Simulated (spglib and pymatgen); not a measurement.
## CrAuS₂ structure problem

CrAuS2: trigonal, a = 3.5412 Å, b = 3.5412 Å, c = 21.3241 Å, α = 90.00°, β = 90.00°, γ = 120.00°.

Question: Give the spacings of the planes (2 -1 2) and (3 2 -2) and the angle between them.

Answer: d(2 -1 2) = 1.747 Å, d(3 2 -2) = 0.702 Å, angle between normals 54.8°; both lie in the zone [-2 10 7].

Question: Give the spacings of the planes (103) and (322) and the angle between them.

Answer: d(103) = 2.816 Å, d(322) = 0.702 Å, angle between normals 29.9°; both lie in the zone [-6 7 2].

Question: Give the spacings of the planes (3 0 -1) and (323) and the angle between them.

Answer: d(3 0 -1) = 1.021 Å, d(323) = 0.700 Å, angle between normals 24.8°; both lie in the zone [1 -6 3].

The structure is the DFT-relaxed one (GGA, GGA+U or r2SCAN) of Materials Project entry mp-7113. (spglib and pymatgen; tolerance 0.01 Å.)
